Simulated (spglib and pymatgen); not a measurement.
Total pair distribution g(r) of the ideal crystal, all pairs weighted alike, broadened by a Gaussian of σ = 0.08 Å:

(r (Å), g(r)): (1.7, 0.00); (1.8, 0.02); (1.9, 0.38); (2.0, 1.94); (2.1, 2.10); (2.2, 0.48); (2.3, 0.07); (2.4, 0.79); (2.5, 2.94); (2.6, 2.33); (2.7, 0.46); (2.8, 1.01); (2.9, 3.13); (3.0, 2.17); (3.1, 0.42); (3.2, 0.64); (3.3, 0.94); (3.4, 0.45); (3.5, 0.44); (3.6, 0.22); (3.7, 0.15); (3.8, 0.59); (3.9, 0.58); (4.0, 0.40); (4.1, 1.19); (4.2, 1.12); (4.3, 0.93); (4.4, 1.76); (4.5, 1.82); (4.6, 1.94); (4.7, 0.93); (4.8, 0.77); (4.9, 0.85); (5.0, 0.89); (5.1, 1.51); (5.2, 1.07); (5.3, 0.53); (5.4, 0.51); (5.5, 0.97); (5.6, 0.99); (5.7, 1.08); (5.8, 1.18); (5.9, 0.97); (6.0, 0.61)

Question: Which structure gives this pair distribution?
(A) PrNi4B, P6/mmm (No. 191), a = b = 5.0899 Å, c = 7.0230 Å, α = β = 90.00°, γ = 120.00°
(B) Pr2Ni5B4, C2/m (No. 12), a = 9.7619 Å, b = 5.0958 Å, c = 6.7732 Å, α = γ = 90.00°, β = 125.60°
(C) Pr2Ni2Sn, Immm (No. 71), a = 4.3683 Å, b = 5.7419 Å, c = 8.6742 Å, α = β = γ = 90.00°
(D) Pr(NiAs)2, I4/mmm (No. 139), a = b = 4.0815 Å, c = 9.9456 Å, α = β = γ = 90.00°

Answer: A, PrNi4B, P6/mmm (No. 191), a = b = 5.0899 Å, c = 7.0230 Å, α = β = 90.00°, γ = 120.00°

Other candidates: Pr2Ni5B4, DFT-relaxed, Materials Project mp-1102902; Pr2Ni2Sn, DFT-relaxed, Materials Project mp-1068489; Pr(NiAs)2, DFT-relaxed, Materials Project mp-568993.

The structure is the DFT-relaxed one (GGA, GGA+U or r2SCAN) of Materials Project entry mp-1101772. (spglib and pymatgen; tolerance 0.01 Å.)
